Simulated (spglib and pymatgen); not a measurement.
```cif
data_Cl24K4Rb8Sc4
_chemical_formula_sum 'K4 Rb8 Sc4 Cl24'
_space_group_name_H-M_alt 'Fm-3m'
_space_group_IT_number 225
_space_group_name_Hall '-F 4 2 3'
_cell_length_a 10.97883
_cell_length_b 10.97883
_cell_length_c 10.97883
_cell_angle_alpha 90.000
_cell_angle_beta 90.000
_cell_angle_gamma 90.000
loop_
_atom_site_label
_atom_site_type_symbol
_atom_site_symmetry_multiplicity
_atom_site_Wyckoff_symbol
_atom_site_fract_x
_atom_site_fract_y
_atom_site_fract_z
_atom_site_occupancy
K1 K 4 b 0.50000 0.50000 0.50000 1
Rb1 Rb 8 c 0.25000 0.25000 0.25000 1
Sc1 Sc 4 a 0.00000 0.00000 0.00000 1
Cl1 Cl 24 e 0.00000 0.00000 0.22753 1
```

Question: List the strongest reflections for neutron radiation (λ = 1.5401 Å).

Answer: Simulated powder pattern, neutron, λ = 1.5401 Å (kinematic, ideal powder, no thermal factors, coherent scattering alone; the 30 strongest lines at most, above 1 %, up to 2θ = 90°):

```json
[
 {"2θ (°)": "13.96", "d (Å)": "6.339", "I/Imax (%)": "27", "hkl": "(111)"},
 {"2θ (°)": "16.13", "d (Å)": "5.489", "I/Imax (%)": "25", "hkl": "(200)"},
 {"2θ (°)": "22.89", "d (Å)": "3.882", "I/Imax (%)": "8.6", "hkl": "(220)"},
 {"2θ (°)": "28.12", "d (Å)": "3.169", "I/Imax (%)": "70", "hkl": "(222)"},
 {"2θ (°)": "32.59", "d (Å)": "2.745", "I/Imax (%)": "100", "hkl": "(400)"},
 {"2θ (°)": "36.56", "d (Å)": "2.455", "I/Imax (%)": "16", "hkl": "(420)"},
 {"2θ (°)": "42.75", "d (Å)": "2.113", "I/Imax (%)": "26", "hkl": "(511)+(333)"},
 {"2θ (°)": "46.75", "d (Å)": "1.941", "I/Imax (%)": "97", "hkl": "(440)"},
 {"2θ (°)": "49.03", "d (Å)": "1.856", "I/Imax (%)": "14", "hkl": "(531)"},
 {"2θ (°)": "49.77", "d (Å)": "1.830", "I/Imax (%)": "11", "hkl": "(442)+(600)"},
 {"2θ (°)": "52.67", "d (Å)": "1.736", "I/Imax (%)": "7.9", "hkl": "(620)"},
 {"2θ (°)": "55.45", "d (Å)": "1.655", "I/Imax (%)": "50", "hkl": "(622)"},
 {"2θ (°)": "58.15", "d (Å)": "1.585", "I/Imax (%)": "42", "hkl": "(444)"},
 {"2θ (°)": "60.12", "d (Å)": "1.537", "I/Imax (%)": "25", "hkl": "(551)+(711)"},
 {"2θ (°)": "60.77", "d (Å)": "1.522", "I/Imax (%)": "11", "hkl": "(640)"},
 {"2θ (°)": "63.32", "d (Å)": "1.467", "I/Imax (%)": "8.4", "hkl": "(642)"},
 {"2θ (°)": "65.20", "d (Å)": "1.429", "I/Imax (%)": "17", "hkl": "(553)+(731)"},
 {"2θ (°)": "68.27", "d (Å)": "1.372", "I/Imax (%)": "24", "hkl": "(800)"},
 {"2θ (°)": "70.08", "d (Å)": "1.341", "I/Imax (%)": "8.4", "hkl": "(733)"},
 {"2θ (°)": "70.67", "d (Å)": "1.331", "I/Imax (%)": "8.9", "hkl": "(644)+(820)"},
 {"2θ (°)": "73.05", "d (Å)": "1.294", "I/Imax (%)": "4.3", "hkl": "(660)+(822)"},
 {"2θ (°)": "74.81", "d (Å)": "1.268", "I/Imax (%)": "12", "hkl": "(555)+(751)"},
 {"2θ (°)": "75.39", "d (Å)": "1.259", "I/Imax (%)": "25", "hkl": "(662)"},
 {"2θ (°)": "77.71", "d (Å)": "1.227", "I/Imax (%)": "75", "hkl": "(840)"},
 {"2θ (°)": "79.43", "d (Å)": "1.205", "I/Imax (%)": "14", "hkl": "(911)+(753)"},
 {"2θ (°)": "82.29", "d (Å)": "1.170", "I/Imax (%)": "5.7", "hkl": "(664)"},
 {"2θ (°)": "83.99", "d (Å)": "1.151", "I/Imax (%)": "12", "hkl": "(931)"},
 {"2θ (°)": "86.82", "d (Å)": "1.121", "I/Imax (%)": "61", "hkl": "(844)"},
 {"2θ (°)": "88.51", "d (Å)": "1.103", "I/Imax (%)": "10", "hkl": "(771)+(755)"},
 {"2θ (°)": "89.08", "d (Å)": "1.098", "I/Imax (%)": "7.4", "hkl": "(10 0 0)+(860)"}
]
```

The structure is the DFT-relaxed one (GGA, GGA+U or r2SCAN) of Materials Project entry mp-1114036. Analysis: spglib and pymatgen, 0.01 Å.
